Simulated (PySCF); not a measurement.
Gas-phase reaction: Si₂H₆ + 4 O = H₃SiOH + SiO(OH)₂

Method: PySCF energies plus ideal-gas RRHO corrections (1 bar). † marks an energy on the PBE0/def2-TZVP geometry and frequencies; other levels use their own. MP2 freezes the core. 6-31G* has spherical d functions here. Open shells (unrestricted): O (multiplicity 3); the rest are closed-shell singlets. Spin-orbit splitting is ignored; it lowers the true energy and changes the entropy of O. H₃SiOH, SiO(OH)₂: computed as isolated molecules; such fragments, hydroxides, amides, oligomers or adducts are transient or little studied in the gas. MP2 isn't extrapolated to the basis-set limit.

```json
[
 {"level": "BLYP/def2-TZVP†", "ΔH°(298 K), kJ": "-2147"},
 {"level": "HF/6-31G*", "ΔH°(298 K), kJ": "[?]"},
 {"level": "MP2/def2-SVP†", "ΔH°(298 K), kJ": "-2024"},
 {"level": "MP2/def2-TZVPP†", "ΔH°(298 K), kJ": "[?]"},
 {"level": "PBE/def2-SVP", "ΔH°(298 K), kJ": "[?]"},
 {"level": "PBE0/def2-QZVP†", "ΔH°(298 K), kJ": "-2096"}
]
```

Problem. What belongs in the gaps?

Solution. 
- HF/6-31G*, ΔH°(298 K), kJ: -1119
- MP2/def2-TZVPP†, ΔH°(298 K), kJ: -2243
- PBE/def2-SVP, ΔH°(298 K), kJ: -2141
